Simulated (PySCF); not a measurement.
Gas-phase reaction: ZnBr₂ + F₂ + 2 Cl = ZnF₂ + 2 BrCl

Computed with PySCF and rigid-rotor harmonic-oscillator thermochemistry at 1 bar. † marks an energy on the PBE0/def2-TZVP geometry and frequencies; other levels use their own. Open shells (unrestricted): Cl (multiplicity 2); the rest are closed-shell singlets. Spin-orbit splitting is ignored; it lowers the true energy and changes the entropy of Cl. B3LYP is the form with VWN-RPA correlation. Br, Zn: all electrons, no relativistic terms.

HF/def2-TZVP† gives ΔH°(298 K) = -361 kJ.

Q: What do PBE/def2-SVP, PBE0/def2-SVP†, B3LYP/def2-TZVP† give?

A: PBE/def2-SVP: -491 kJ; PBE0/def2-SVP†: -461 kJ; B3LYP/def2-TZVP†: -515 kJ. For scale, ΔH°(298 K) is -361 kJ at this level, -526 kJ at ωB97M-V/def2-TZVP†, and runs from -622 to -326 kJ over the 19 levels computed.
